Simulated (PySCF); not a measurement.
Br₄Ge, singlet, at a GFN2-xTB geometry; DF-R2SCAN/3-21G (PySCF).

Input for PySCF:
```python
from pyscf import gto, scf, dft

mol = gto.Mole()
mol.atom = '''
    Br    2.025357   -0.868343    0.820539
    Ge    0.000000    0.000000   -0.000000
    Br   -1.126720   -1.661927   -1.223876
    Br   -1.342950    0.692710    1.801669
    Br    0.444314    1.837561   -1.398332
'''
mol.basis = '3-21g'
mol.charge = 0
mol.spin = 0
mol.verbose = 5
mol.build()

mf = dft.RKS(mol)
mf.xc = 'r2scan'
mf.grids.atom_grid = (30, 110)
mf = mf.density_fit(auxbasis='def2-universal-jkfit')
mf.kernel()
```

Question: Predict the main parts of the log of this PySCF run.

Answer: 
```
PySCF version 2.14.0

[INPUT] verbose = 5
[INPUT] max_memory = 4000
[INPUT] num. atoms = 5
[INPUT] num. electrons = 172
[INPUT] charge = 0
[INPUT] spin (= nelec alpha-beta = 2S) = 0
[INPUT] symmetry False subgroup None
[INPUT] Mole.unit = angstrom
[INPUT] Symbol           X                Y                Z      unit          X                Y                Z       unit  Magmom
[...]
[INPUT] ---------------- BASIS SET ----------------
[INPUT] l, kappa, [nprim/nctr], expnt,             c_1 c_2 ...
[INPUT] Ge
[...]
                                767.72417         0.373167
                                168.18881         0.684787
[...]
                                48.95543          0.0912
                                15.1837           0.963449
[...]
                                5.441437          0.293883
                                1.742603          0.889199
[...]
                                0.263093          1.19067
[...]
                                48.95543          0.57538
                                15.1837           0.445995
[...]
                                5.441437          0.473245
                                1.742603          0.603278
[...]
                                0.263093          0.98749
[...]
                                6.223814          0.511492
                                1.588737          0.58577
[INPUT] Br
[...]
                                923.69743         0.372041
                                202.52031         0.685873
[...]
                                58.25357          0.093145
                                18.46933          0.961679
[...]
                                6.821752          0.280266
                                2.291629          0.902036
[...]
                                0.499354          1.336012
[...]
                                58.25357          0.601056
                                18.46933          0.41287
[...]
                                6.821752          0.48661
                                2.291629          0.582423
[...]
                                0.499354          0.98407
[...]
                                8.900831          0.511748
                                2.428436          0.575915

nuclear repulsion = 2021.08605753326
number of shells = 50
number of NR pGTOs = 270
number of NR cGTOs = 110
basis = 3-21g
ecp = {}

******** <class 'pyscf.df.df_jk.DFRKS'> ********
method = DFRKS
initial guess = minao
[...]
  6.72553315e-01  6.72944042e-01  6.73195684e-01  7.13853482e-01
  7.14068833e-01  7.14214432e-01  8.01212709e-01  8.01786186e-01
  8.02168497e-01  1.05714204e+00]
nelec by numeric integration = 171.99727184927306
E1 = -21201.287146697425  E2 = 6866.74624725175  Ecoul = 7310.72112689654  Exc = -443.97487964479046
cycle= 8 E= -12313.4548419124  delta_E= -5.09e-11  |g|= 5.01e-07  |ddm|= 2.91e-05
[...]
  mo_energy =
[-4.78992273e+02 -4.78992214e+02 -4.78992185e+02 -4.78992011e+02
 -3.95707969e+02 -6.19198032e+01 -6.19196402e+01 -6.19196076e+01
 -6.19194738e+01 -5.55011008e+01 -5.55010585e+01 -5.55010303e+01
 -5.55008863e+01 -5.54975621e+01 -5.54975413e+01 -5.54975186e+01
 -5.54974700e+01 -5.54974003e+01 -5.54973850e+01 -5.54971540e+01
 -5.54971506e+01 -4.94585090e+01 -4.38506477e+01 -4.38506448e+01
 -4.38506438e+01 -8.58860179e+00 -8.58853217e+00 -8.58852698e+00
 -8.58851802e+00 -6.35659194e+00 -6.35643890e+00 -6.35630766e+00
 -6.35629546e+00 -6.34263587e+00 -6.34261832e+00 -6.34261085e+00
 -6.34251295e+00 -6.34245157e+00 -6.34244328e+00 -6.34240414e+00
 -6.34232341e+00 -6.21283584e+00 -4.33996099e+00 -4.33991256e+00
 -4.33976265e+00 -2.43296855e+00 -2.43253617e+00 -2.43231135e+00
 -2.43220554e+00 -2.42913645e+00 -2.42912882e+00 -2.42897403e+00
 -2.42852959e+00 -2.42838959e+00 -2.42827704e+00 -2.42821259e+00
 -2.42812203e+00 -2.41833515e+00 -2.41832530e+00 -2.41831998e+00
 -2.41829141e+00 -2.41821360e+00 -2.41821258e+00 -2.41811968e+00
 -2.41809346e+00 -1.12261768e+00 -1.12232336e+00 -1.12211720e+00
 -1.11709314e+00 -1.11705171e+00 -7.94059639e-01 -7.53251787e-01
 -7.53217566e-01 -7.53197278e-01 -5.24826048e-01 -3.91756990e-01
 -3.91733335e-01 -3.91688408e-01 -3.06664156e-01 -3.06625569e-01
 -3.04106397e-01 -3.04049139e-01 -3.04033711e-01 -2.85812096e-01
 -2.85791883e-01 -2.85760443e-01 -1.50356732e-01 -3.86144154e-02
 -3.85661017e-02 -3.84705414e-02  2.44725930e-01  2.44900117e-01
  2.44934109e-01  2.45057488e-01  5.59237781e-01  5.59508083e-01
  5.82100421e-01  5.82228841e-01  5.82301451e-01  5.97309263e-01
  6.72553278e-01  6.72944002e-01  6.73195668e-01  7.13853452e-01
  7.14068804e-01  7.14214404e-01  8.01212617e-01  8.01786096e-01
  8.02168386e-01  1.05714196e+00]
nelec by numeric integration = 171.99727184936563
E1 = -21201.28715725308  E2 = 6866.746257807417  Ecoul = 7310.721137076781  Exc = -443.9748792693639
Extra cycle  E= -12313.4548419124  delta_E= 1.27e-11  |g|= 7.26e-07  |ddm|= 2.41e-06
converged SCF energy = -12313.4548419124
```
